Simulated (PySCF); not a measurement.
CH6BNO. Atoms are numbered in the order given.

```xyz
10

B      0.6741    -0.7169     0.0000
H      1.7386    -1.2873     0.0000
O      0.7069     0.6500     0.0000
C     -0.4682     1.4218     0.0000
H     -1.0890     1.2297     0.8957
H     -0.1911     2.4867     0.0000
H     -1.0890     1.2297    -0.8957
N     -0.5183    -1.4653     0.0000
H     -0.5071    -2.4766     0.0000
H     -1.4510    -1.0711     0.0000
```
Charge 0, spin multiplicity 1.

Geometry optimised at B3LYP-D3(BJ)/def2-SVP. The values are those of a single conformer.

These are PySCF with M06-2X/def2-TZVP values and carry that method's errors.

ESP charges are fitted to the potential on shells at 1.4 to 2.0 van der Waals radii. Atomic charges (e):

```json
[
 {"atom": "B1", "meta-Löwdin": "___", "ESP fit": "0.59"},
 {"atom": "H2", "meta-Löwdin": "___", "ESP fit": "-0.14"},
 {"atom": "O3", "meta-Löwdin": "-0.40", "ESP fit": "-0.38"},
 {"atom": "C4", "meta-Löwdin": "-0.11", "ESP fit": "-0.20"},
 {"atom": "H5", "meta-Löwdin": "___", "ESP fit": "0.11"},
 {"atom": "H6", "meta-Löwdin": "___", "ESP fit": "0.13"},
 {"atom": "H7", "meta-Löwdin": "___", "ESP fit": "0.11"},
 {"atom": "N8", "meta-Löwdin": "-0.50", "ESP fit": "-0.97"},
 {"atom": "H9", "meta-Löwdin": "0.25", "ESP fit": "0.38"},
 {"atom": "H10", "meta-Löwdin": "0.23", "ESP fit": "0.38"}
]
```

Fill in the missing entries. (The exact figures need the calculation; the answer reports its results.)


- B1, meta-Löwdin: 0.23
- H2, meta-Löwdin: -0.01
- H5, meta-Löwdin: 0.10
- H6, meta-Löwdin: 0.12
- H7, meta-Löwdin: 0.10

Give the Mayer and Wiberg (Löwdin basis) orders of the bonds. (An estimate is asked for; the answer gives what the named calculation found.)


```
bond    Mayer  Wiberg
------  -----  ------
B1–H2    1.01    0.89
B1–O3    1.21    1.85
O3–C4    0.92    1.44
C4–H5    0.97    0.93
C4–H6    0.98    0.94
C4–H7    0.97    0.93
B1–N8    1.28    1.86
N8–H9    0.92    0.90
N8–H10   0.91    0.90
```
